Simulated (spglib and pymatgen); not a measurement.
```yaml
crystal:
  lattice:
    - [5.73771, -4.04505, 0.00000]
    - [5.73771, 4.04505, 0.00000]
    - [-4.04010, 0.00000, 6.38879]
  atoms:
    - { symbol: Hf, position: [0.02050, 0.97950, 0.25000] }
    - { symbol: Hf, position: [0.97950, 0.02050, 0.75000] }
    - { symbol: Mo, position: [0.93761, 0.49309, 0.25820] }
    - { symbol: Mo, position: [0.06239, 0.50691, 0.74180] }
    - { symbol: Mo, position: [0.50691, 0.06239, 0.24180] }
    - { symbol: Mo, position: [0.49309, 0.93761, 0.75820] }
    - { symbol: O, position: [0.94748, 0.34468, 0.78780] }
    - { symbol: O, position: [0.05252, 0.65532, 0.21220] }
    - { symbol: O, position: [0.65532, 0.05252, 0.71220] }
    - { symbol: O, position: [0.34468, 0.94748, 0.28780] }
    - { symbol: O, position: [0.99599, 0.31367, 0.43774] }
    - { symbol: O, position: [0.00401, 0.68633, 0.56226] }
    - { symbol: O, position: [0.68633, 0.00401, 0.06226] }
    - { symbol: O, position: [0.31367, 0.99599, 0.93774] }
    - { symbol: O, position: [0.58395, 0.66673, 0.66539] }
    - { symbol: O, position: [0.41605, 0.33327, 0.33461] }
    - { symbol: O, position: [0.33327, 0.41605, 0.83461] }
    - { symbol: O, position: [0.66673, 0.58395, 0.16539] }
    - { symbol: O, position: [0.20404, 0.98016, 0.57771] }
    - { symbol: O, position: [0.79596, 0.01984, 0.42229] }
    - { symbol: O, position: [0.01984, 0.79596, 0.92229] }
    - { symbol: O, position: [0.98016, 0.20404, 0.07771] }
```

**Question.** Give the reciprocal lattice vectors (with 2π) and the volume of the Brillouin zone.

**Answer.** rows in 1/Å:
```
 0.5475  -0.7767   0.3462
 0.5475   0.7767   0.3462
 0.0000   0.0000   0.9835
```

Zone volume 0.8364 Å⁻³.

**Question.** Reduce the Γ-centred 4×4×4 Monkhorst–Pack mesh by symmetry and time reversal: how many points are left?

**Answer.** 24 of 64.

Coordinates from mp-559188 of the Materials Project (computed, not measured). Worked out with spglib and pymatgen to 0.01 Å.
